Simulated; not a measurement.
# Armchair graphene ribbons of the family N = 3p: predicting one gap

**Method.** Plane waves with PAW datasets, PBE, Fermi-Dirac smearing of 0.05 eV, hydrogen on the edges, atoms and period relaxed; N counts dimer lines, and the width that confines the π states goes about as N + 1. Gaps are in eV.

```tsv
N	1/(N+1)	gap
6	0.1429	1.112
9	0.1	0.7867
12	0.07692	0.6022
```

One run is withheld: N = 15, with 1/(N+1) = 0.0625. Fit a straight line gap = a + b × 1/(N+1) to the 3 rows shown and predict it.

**Fit.** The means are 0.1066 for 1/(N+1) and 0.8338 for gap. The sum of products of deviations is 0.01729 and the sum of squares in 1/(N+1) is 0.002239, so b = 0.01729 / 0.002239 = 7.721 and a = 0.8338 − (7.721) × 0.1066 = 0.01079. The residuals' standard deviation, with 1 degree of freedom, is σ = 0.0048.

**Prediction.** gap = 0.01079 + (7.721) × 0.0625 = 0.4934. The run gave 0.4894, so the prediction less the run is +0.0039. The standard error of a prediction there, σ√(1 + 1/3 + (0.0625 − 0.1066)²/0.002239), is 0.0071, and the miss is 0.56 times that, for a point outside the fitted range. With so few rows σ is itself uncertain.

**Limits.** Kohn-Sham gaps of free ribbons, without spin-orbit coupling. Runs on some systems are kept out of this data set, so the series may lack members.

Measured cost of this study's runs, whether or not they are used above (PBE, k-mesh 1×1×19, cutoff 420 eV), on shared hosts:

| run | formula | atoms | hardware | wall time |
| --- | --- | --- | --- | --- |
| cell relaxation | HC3 | 16 | 4 threads of Arm Neoverse V2 | 16 s |
| SCF, bands and DOS | HC3 | 16 | 4 threads of Arm Neoverse V2 | 17 s |
| cell relaxation | H2C9 | 22 | 16 threads of Arm Neoverse N1 | 20 s |
| SCF, transmission, bands and DOS | H2C9 | 22 | 16 threads of Arm Neoverse N1 | 33 min |
| cell relaxation | HC6 | 28 | 4 threads of Arm Neoverse V2 | 38 s |
| SCF, bands and DOS | HC6 | 28 | 4 threads of Arm Neoverse V2 | 54 s |
| cell relaxation | H2C15 | 34 | 4 threads of Arm Neoverse V2 | 70 s |
| SCF, bands and DOS | H2C15 | 34 | 4 threads of Arm Neoverse V2 | 1.7 min |

[Logs are printed without paths, hosts, clocks, repeated set-up lines and the standing remarks that a program may print on its own settings, such as how far it seeks lower states.]
